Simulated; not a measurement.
Molecule: Si₂H₄ (charge +1, doublet). 
Coordinates optimised at B3LYP-D3(BJ)/def2-TZVP:
```
Si
H 1 1.4687
H 1 1.4687 2 120.00
Si 1 2.2401 2 120.00 3 -180.00
H 4 1.4687 1 120.00 2 -180.00
H 4 1.4687 5 120.00 1 -180.00
```
Charge +1, spin multiplicity 2.

Basis-set convergence of Hartree-Fock and CCSD correlation energies (hartree) with the program. Valence correlation only, unless marked. Open shells are spin-unrestricted. Spin-orbit coupling is left out. No relativistic terms.

```
basis       functions       E(HF)  E(corr, CCSD)
----------  ---------  ----------  -------------
def2-SVP           56  -579.68236       -0.20519
def2-TZVPP        140         [?]            [?]
```

Problem. Some entries are withheld; supply them.

Solution. 
- def2-TZVPP, E(HF): -579.89046
- def2-TZVPP, E(corr, CCSD): -0.24366
